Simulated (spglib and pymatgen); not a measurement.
Ti₅Se₄ structure problem

Input:

```cif
data_Se4Ti5
_chemical_formula_sum 'Ti5 Se4'
_space_group_name_H-M_alt 'P 1'
_space_group_IT_number 1
_cell_length_a 7.07197
_cell_length_b 7.07197
_cell_length_c 7.07197
_cell_angle_alpha 93.513
_cell_angle_beta 93.513
_cell_angle_gamma 151.336
loop_
_space_group_symop_operation_xyz
  'x, y, z'
loop_
_atom_site_label
_atom_site_type_symbol
_atom_site_fract_x
_atom_site_fract_y
_atom_site_fract_z
_atom_site_occupancy
Ti1 Ti 0.00000 0.00000 0.00000 1
Ti2 Ti 0.69362 0.37215 0.06577 1
Ti3 Ti 0.30638 0.62785 0.93423 1
Ti4 Ti 0.62785 0.69362 0.32147 1
Ti5 Ti 0.37215 0.30638 0.67853 1
Se1 Se 0.94179 0.27149 0.21328 1
Se2 Se 0.05821 0.72851 0.78672 1
Se3 Se 0.72851 0.94179 0.67030 1
Se4 Se 0.27149 0.05821 0.32970 1
```

**Question.** Determine the space group and list the independent atoms.

**Answer.** Tetragonal, point group 4/m, Pearson symbol tI18; the primitive cell holds 9 atoms. Sites, in one of the equivalent choices of origin:

Space group I4/m (No. 87); a = 9.690 Å, b = 9.690 Å, c = 3.501 Å, α = 90.00°, β = 90.00°, γ = 90.00°

| atom | site | symmetry | x | y | z |
|---|---|---|---|---|---|
| Ti | 2a | 4/m.. | 0.0000 | 0.0000 | 0.0000 |
| Ti | 8h | m.. | 0.3721 | 0.3064 | 0.0000 |
| Se | 8h | m.. | 0.2715 | 0.0582 | 0.0000 |

Coordinates from mp-11765 of the Materials Project (computed, not measured). Worked out with spglib and pymatgen to 0.01 Å.
